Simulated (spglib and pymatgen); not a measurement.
The cell below is in an arbitrary setting: basis, origin, orientation and order of atoms are not standard.

```yaml
crystal:
  lattice:
    - [-11.48817, -1.75421, 0.92187]
    - [5.71726, -4.95165, -0.49449]
    - [5.28913, -5.89709, 4.02274]
  atoms:
    - { symbol: Au, position: [0.04603, 0.82127, 0.72864] }
    - { symbol: Au, position: [0.94559, 0.67061, 0.27886] }
    - { symbol: Eu, position: [0.74657, 0.87208, 0.37837] }
    - { symbol: Eu, position: [0.24505, 0.61980, 0.62913] }
    - { symbol: In, position: [0.49581, 0.24594, 0.00375] }
    - { symbol: In, position: [0.85367, 0.23361, 0.82482] }
    - { symbol: In, position: [0.13795, 0.66003, 0.18268] }
    - { symbol: In, position: [0.37101, 0.30874, 0.56615] }
    - { symbol: In, position: [0.13795, 0.25827, 0.18268] }
    - { symbol: In, position: [0.62061, 0.18314, 0.44135] }
    - { symbol: In, position: [0.85367, 0.83185, 0.82482] }
    - { symbol: In, position: [0.49581, 0.74594, 0.00375] }
```

Q: Reduce this cell to its standard setting and name the space group.

A: Orthorhombic, point group mmm, Pearson symbol oS24; the primitive cell holds 12 atoms. Sites, in one of the equivalent choices of origin:

Space group Cmcm (No. 63); a = 4.635 Å, b = 17.098 Å, c = 7.580 Å, α = β = γ = 90.00°

| atom | site | symmetry | x | y | z |
|---|---|---|---|---|---|
| Eu | 4c | m2m | 0.0000 | 0.6254 | 0.2500 |
| In | 8f | m.. | 0.0000 | 0.1789 | 0.5491 |
| In | 4c | m2m | 0.0000 | 0.4376 | 0.2500 |
| In | 4a | 2/m.. | 0.0000 | 0.0000 | 0.0000 |
| Au | 4c | m2m | 0.0000 | 0.2751 | 0.2500 |

The structure is the DFT-relaxed one (GGA, GGA+U or r2SCAN) of Materials Project entry mp-1102671. (spglib and pymatgen; tolerance 0.01 Å.)
